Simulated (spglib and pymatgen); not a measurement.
Space group Pnma (No. 62); a = 15.428 Å, b = 11.610 Å, c = 7.450 Å, α = β = γ = 90.00°

```
atom  site  symmetry       x       y       z
----  ----  --------  ------  ------  ------
K       4c       .m.  0.0344  0.7500  0.4793
K       4a        -1  0.0000  0.0000  0.0000
Cd      8d         1  0.2439  0.5979  0.1598
Cd      4c       .m.  0.2023  0.2500  0.2301
Te      4c       .m.  0.3641  0.2500  0.4254
Te      4c       .m.  0.1453  0.2500  0.8685
Te      8d         1  0.1339  0.0329  0.3858
```

Question: List the strongest reflections for Cu Kα radiation (λ = 1.54184 Å).

Answer: Simulated powder pattern, Cu Kα, λ = 1.54184 Å (kinematic, ideal powder, no thermal factors, no anomalous dispersion; the 30 strongest lines at most, above 1 %, up to 2θ = 90°):

```csv
2θ (°),d (Å),I/Imax (%),hkl
11.47,7.714,100,(200)
13.78,6.425,9.5,(210)
15.25,5.809,19,(111)
16.54,5.359,8.9,(201)
20.23,4.390,27,(121)
22.58,3.938,45,(221)
24.32,3.660,8.9,(410)
25.94,3.434,8.5,(031)
26.06,3.420,92,(321)
26.57,3.354,19,(202)
26.59,3.352,24,(131)
27.68,3.223,12,(212)
28.45,3.137,33,(231)
29.61,3.017,49,(302)
30.80,2.903,18,(040)
34.98,2.565,32,(431)
35.07,2.559,10,(521)
35.41,2.535,9.5,(232)
37.86,2.376,43,(502)
38.83,2.319,22,(440)
39.80,2.265,36,(142)
39.92,2.259,8.9,(123)
40.22,2.242,24,(621)
41.24,2.189,33,(223)
43.71,2.071,24,(133)
45.68,1.986,12,(721)
47.13,1.929,9.3,(800)
47.22,1.925,11,(640)
64.13,1.452,12,(444)
68.36,1.372,12,(942)
```

Coordinates from mp-18531 of the Materials Project (computed, not measured). By spglib and pymatgen, symprec 0.01 Å.
